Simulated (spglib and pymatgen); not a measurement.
Space group I4/mmm (No. 139); a = b = 3.9380 Å, c = 10.0275 Å, α = β = γ = 90.00°

```
atom  site  symmetry       x       y       z
----  ----  --------  ------  ------  ------
Pr      2a     4/mmm  0.0000  0.0000  0.0000
Co      4d      -4m2  0.0000  0.5000  0.2500
Si      4e       4mm  0.0000  0.0000  0.3630
```

The cell is strained by -3 % along [110]; perpendicular directions and fractional coordinates are kept.

Question: What space group results, and how do the sites split?

Answer: Orthorhombic, point group mmm (order 8, from 16), Pearson symbol oF20. (No energy is implied.) Sites in one of the equivalent settings:

Space group Fmmm (No. 69); a = 5.4021 Å, b = 5.5692 Å, c = 10.0275 Å, α = 90.00°, β = 90.00°, γ = 90.00°

```json
[
 {"atom": "Pr", "site": "4a", "symmetry": "mmm", "x": "0.0000", "y": "0.0000", "z": "0.0000"},
 {"atom": "Co", "site": "8f", "symmetry": "222", "x": "0.2500", "y": "0.2500", "z": "0.2500"},
 {"atom": "Si", "site": "8i", "symmetry": "mm2", "x": "0.0000", "y": "0.0000", "z": "0.3630"}
]
```

Coordinates from mp-5112 of the Materials Project (computed, not measured). By spglib and pymatgen, symprec 0.01 Å.
